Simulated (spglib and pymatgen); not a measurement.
Given:

```yaml
crystal:
  lattice:
    - [7.25346, 0.00000, 0.00000]
    - [3.59056, 6.56643, 0.00000]
    - [1.58440, 2.99741, 9.09109]
  atoms:
    - { symbol: Na, position: [0.78860, 0.21960, 0.44990] }
    - { symbol: Na, position: [0.21140, 0.78040, 0.55010] }
    - { symbol: Na, position: [0.47260, 0.26020, 0.75040] }
    - { symbol: Na, position: [0.52740, 0.73980, 0.24960] }
    - { symbol: Na, position: [0.04460, 0.79660, 0.17190] }
    - { symbol: Na, position: [0.95540, 0.20340, 0.82810] }
    - { symbol: Ca, position: [0.53920, 0.24800, 0.11680] }
    - { symbol: Ca, position: [0.46080, 0.75200, 0.88320] }
    - { symbol: B, position: [0.85080, 0.73070, 0.71080] }
    - { symbol: B, position: [0.14920, 0.26930, 0.28920] }
    - { symbol: B, position: [0.82130, 0.88310, 0.91460] }
    - { symbol: B, position: [0.17870, 0.11690, 0.08540] }
    - { symbol: B, position: [0.28280, 0.44750, 0.39780] }
    - { symbol: B, position: [0.71720, 0.55250, 0.60220] }
    - { symbol: B, position: [0.84000, 0.40020, 0.13050] }
    - { symbol: B, position: [0.16000, 0.59980, 0.86950] }
    - { symbol: B, position: [0.76490, 0.86550, 0.44050] }
    - { symbol: B, position: [0.23510, 0.13450, 0.55950] }
    - { symbol: O, position: [0.72230, 0.03470, 0.97750] }
    - { symbol: O, position: [0.27770, 0.96530, 0.02250] }
    - { symbol: O, position: [0.07230, 0.59740, 0.75560] }
    - { symbol: O, position: [0.92770, 0.40260, 0.24440] }
    - { symbol: O, position: [0.75840, 0.00450, 0.30850] }
    - { symbol: O, position: [0.24160, 0.99550, 0.69150] }
    - { symbol: O, position: [0.27000, 0.13460, 0.19200] }
    - { symbol: O, position: [0.73000, 0.86540, 0.80800] }
    - { symbol: O, position: [0.96790, 0.26380, 0.04840] }
    - { symbol: O, position: [0.03210, 0.73620, 0.95160] }
    - { symbol: O, position: [0.70200, 0.37770, 0.62120] }
    - { symbol: O, position: [0.29800, 0.62230, 0.37880] }
    - { symbol: O, position: [0.75350, 0.59430, 0.72320] }
    - { symbol: O, position: [0.24650, 0.40570, 0.27680] }
    - { symbol: O, position: [0.63450, 0.51320, 0.10210] }
    - { symbol: O, position: [0.36550, 0.48680, 0.89790] }
    - { symbol: O, position: [0.69920, 0.70860, 0.46360] }
    - { symbol: O, position: [0.30080, 0.29140, 0.53640] }
    - { symbol: O, position: [0.84150, 0.87060, 0.56070] }
    - { symbol: O, position: [0.15850, 0.12940, 0.43930] }
```

Task: Determine the space group and list the independent atoms.

Result: Triclinic, point group -1, Pearson symbol aP38; the primitive cell holds 38 atoms. Sites, in one of the equivalent choices of origin:

Space group P-1 (No. 2); a = 7.2535 Å, b = 7.4840 Å, c = 9.7027 Å, α = 69.55°, β = 80.60°, γ = 61.33°

```csv
atom,site,symmetry,x,y,z
Na,2i,1,0.7886,0.2196,0.4499
Na,2i,1,0.4726,0.2602,0.7504
Na,2i,1,0.0446,0.7966,0.1719
Ca,2i,1,0.5392,0.2480,0.1168
B,2i,1,0.1492,0.2693,0.2892
B,2i,1,0.1787,0.1169,0.0854
B,2i,1,0.2828,0.4475,0.3978
B,2i,1,0.8400,0.4002,0.1305
B,2i,1,0.2351,0.1345,0.5595
O,2i,1,0.2777,0.9653,0.0225
O,2i,1,0.0723,0.5974,0.7556
O,2i,1,0.7584,0.0045,0.3085
O,2i,1,0.2700,0.1346,0.1920
O,2i,1,0.9679,0.2638,0.0484
O,2i,1,0.2980,0.6223,0.3788
O,2i,1,0.2465,0.4057,0.2768
O,2i,1,0.6345,0.5132,0.1021
O,2i,1,0.3008,0.2914,0.5364
O,2i,1,0.1585,0.1294,0.4393
```

The structure is the DFT-relaxed one (GGA, GGA+U or r2SCAN) of Materials Project entry mp-614628. By spglib and pymatgen, symprec 0.01 Å.
